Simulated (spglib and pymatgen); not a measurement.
**NaZnF3 structure problem**

Space group Pnma (No. 62); a = 5.583 Å, b = 7.702 Å, c = 5.351 Å, α = 90.00°, β = 90.00°, γ = 90.00°

| atom | site | symmetry | x | y | z |
|---|---|---|---|---|---|
| Na | 4c | .m. | 0.0625 | 0.2500 | 0.9811 |
| Zn | 4b | -1 | 0.0000 | 0.0000 | 0.5000 |
| F | 8d | 1 | 0.1986 | 0.5581 | 0.1941 |
| F | 4c | .m. | 0.4593 | 0.2500 | 0.1114 |

Problem. List the spots of the zero-order Laue zone for the beam along [1 -1 0].

Solution. one of each Friedel pair, out to 0.75 1/Å (kinematic intensities, thin crystal, no double diffraction; above 0.5 % of the strongest):

```tsv
hkl	g (1/Å)	d (Å)	I (%)
111	0.290	3.453	5.3
1 1 -1	0.290	3.453	5.3
002	0.374	2.675	100
112	0.434	2.302	28
1 1 -2	0.434	2.302	28
220	0.442	2.260	2.6
221	0.480	2.082	22
2 2 -1	0.480	2.082	22
222	0.579	1.727	61
2 2 -2	0.579	1.727	61
113	0.603	1.659	6.9
1 1 -3	0.603	1.659	6.9
331	0.689	1.450	10
3 3 -1	0.689	1.450	10
004	0.748	1.338	47
```

The structure is the DFT-relaxed one (GGA, GGA+U or r2SCAN) of Materials Project entry mp-3795. Worked out with spglib and pymatgen to 0.01 Å.
